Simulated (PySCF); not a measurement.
Gas-phase reaction: H₂S + 2 CH₄ → (CH₃)₂S + 4 H

Computed with PySCF and rigid-rotor harmonic-oscillator thermochemistry at 1 bar. † marks an energy on the PBE0/def2-TZVP geometry and frequencies. CCSD(T) freezes the core. Open shells (unrestricted): H (multiplicity 2); the rest are closed-shell singlets. CCSD(T) isn't extrapolated to the basis-set limit.

PBE0/def2-QZVP† gives ΔH°(298 K) = 966 kJ.

### Question
What do PBE/def2-TZVP†, CCSD(T)/def2-SVP†, ωB97X-V/def2-TZVP† give?

### Answer
PBE/def2-TZVP†: 957 kJ; CCSD(T)/def2-SVP†: 978 kJ; ωB97X-V/def2-TZVP†: 983 kJ. For scale, ΔH°(298 K) is 966 kJ at this level, 991 kJ at ωB97M-V/def2-TZVP†, and runs from 795 to 1144 kJ over the 20 levels computed.
